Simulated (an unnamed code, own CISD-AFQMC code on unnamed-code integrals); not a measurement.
H2SSi, SMILES `[SiH]S` (excited triplet; H–Si–S–H torsion 93°) (charge 0, multiplicity 3). This triplet is an excited state, 1.55 eV above the relaxed singlet at the level composite: frozen-core CCSD(T) with HF/cc-pVQZ and the correlation energy extrapolated as X^-3 from cc-pVTZ and cc-pVQZ, plus phaseless AFQMC minus CCSD(T) in cc-pVTZ // PBE0-D3(BJ)/def2-TZVP (unnamed code).

Cartesian coordinates (Å):
SMILES: [SiH]S
```xyz
4

Si     0.8466     0.5634     0.2018
S     -1.0537    -0.2393     0.6648
H      1.8772    -0.3615    -0.3654
H     -1.6701     0.0375    -0.5012
```
Charge 0, spin multiplicity 3.

Frozen-core correlation energies in cc-pVDZ at a geometry from PBE0-D3(BJ)/def2-TZVP, on an HF energy of -687.57987 Ha (<S^2> = 2.01). Wave-function levels are from the unnamed code, the walk from an own CISD-AFQMC code on the unnamed code integrals (time step 0.005/Ha, trial state from CCSD amplitudes, largest double 0.03).

| level | correlation energy (mHa) |
|---|---|
| MP2 | -199.0 |
| CCSD | -231.5 |
| CCSD(T) | -238.2 |
| CCSDT(Q) | -239.7 |

What correlation energy does phaseless AFQMC give, and where does it lie among these levels?

-239.5 ± 0.2 mHa (one standard error). AFQMC minus each level: MP2 -40.6 mHa, CCSD -8.0 mHa, CCSD(T) -1.3 mHa, CCSDT(Q) +0.2 mHa.
